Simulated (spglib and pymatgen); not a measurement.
DyNiB4 structure problem

A powder of DyNiB₄ is tetragonal.

Simulated powder pattern, Cu Kα, λ = 1.54184 Å (kinematic, ideal powder, no thermal factors, no anomalous dispersion; the 18 strongest lines at most, above 1 %, up to 2θ = 90°):

```json
[
 {"2θ (°)": "20.85", "I/Imax (%)": "12"},
 {"2θ (°)": "23.61", "I/Imax (%)": "75"},
 {"2θ (°)": "28.48", "I/Imax (%)": "21"},
 {"2θ (°)": "31.70", "I/Imax (%)": "85"},
 {"2θ (°)": "33.63", "I/Imax (%)": "21"},
 {"2θ (°)": "33.72", "I/Imax (%)": "29"},
 {"2θ (°)": "39.90", "I/Imax (%)": "100"},
 {"2θ (°)": "42.43", "I/Imax (%)": "14"},
 {"2θ (°)": "44.63", "I/Imax (%)": "15"},
 {"2θ (°)": "48.30", "I/Imax (%)": "33"},
 {"2θ (°)": "49.12", "I/Imax (%)": "16"},
 {"2θ (°)": "54.44", "I/Imax (%)": "20"},
 {"2θ (°)": "58.93", "I/Imax (%)": "27"},
 {"2θ (°)": "60.91", "I/Imax (%)": "13"},
 {"2θ (°)": "66.21", "I/Imax (%)": "12"},
 {"2θ (°)": "71.36", "I/Imax (%)": "12"},
 {"2θ (°)": "71.41", "I/Imax (%)": "12"},
 {"2θ (°)": "84.40", "I/Imax (%)": "19"}
]
```

Q: What lattice and cell parameters give these lines?

A: Centring I, a = 7.5370 Å, b = 7.5370 Å, c = 8.5225 Å, α = 90.00°, β = 90.00°, γ = 90.00°. Lines: 20.85° (002), 23.61° (200), 28.48° (211), 31.70° (202), 33.63° (220), 33.72° (103), 39.90° (222), 42.43° (004), 44.63° (321), 48.30° (400), 49.12° (204), 54.44° (420), 58.93° (422), 60.91° (215), 66.21° (404), 71.36° (424), 71.41° (325), 84.40° (622). The structure behind the pattern has space group I4/mmm (No. 139); the lines alone need not fix it.

Structure: Materials Project mp-1190599, relaxed with DFT. Worked out with spglib and pymatgen to 0.01 Å.
